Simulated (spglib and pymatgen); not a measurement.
## Zr2(Co7B2)3: a form to analyse

Space group Fm-3m (No. 225); a = b = c = 10.5963 Å, α = β = γ = 90.00°

```json
[
 {"atom": "Zr", "site": "8c", "symmetry": "-43m", "x": "0.2500", "y": "0.2500", "z": "0.2500"},
 {"atom": "Co", "site": "4a", "symmetry": "m-3m", "x": "0.0000", "y": "0.0000", "z": "0.0000"},
 {"atom": "Co", "site": "32f", "symmetry": ".3m", "x": "0.3859", "y": "0.3859", "z": "0.3859"},
 {"atom": "Co", "site": "48h", "symmetry": "m.m2", "x": "0.0000", "y": "0.1683", "z": "0.1683"},
 {"atom": "B", "site": "24e", "symmetry": "4m.m", "x": "0.0000", "y": "0.0000", "z": "0.2736"}
]
```

Problem. List the spots of the zero-order Laue zone for the beam along [211].

Solution. one of each Friedel pair, out to 0.56 1/Å (kinematic intensities, thin crystal, no double diffraction; above 0.5 % of the strongest):

```
hkl      g (1/Å)  d (Å)  I (%)
-------  -------  -----  -----
2 -2 -2    0.327  3.059    1.0
2 0 -4     0.422  2.369     15
2 -4 0     0.422  2.369     15
3 -3 -3    0.490  2.039    100
0 4 -4     0.534  1.873     39
3 -1 -5    0.558  1.791    9.6
3 -5 -1    0.558  1.791    9.6
1 3 -5     0.558  1.791    9.6
1 -5 3     0.558  1.791    9.6
```

Structure: Materials Project mp-541854, relaxed with DFT. By spglib and pymatgen, symprec 0.01 Å.
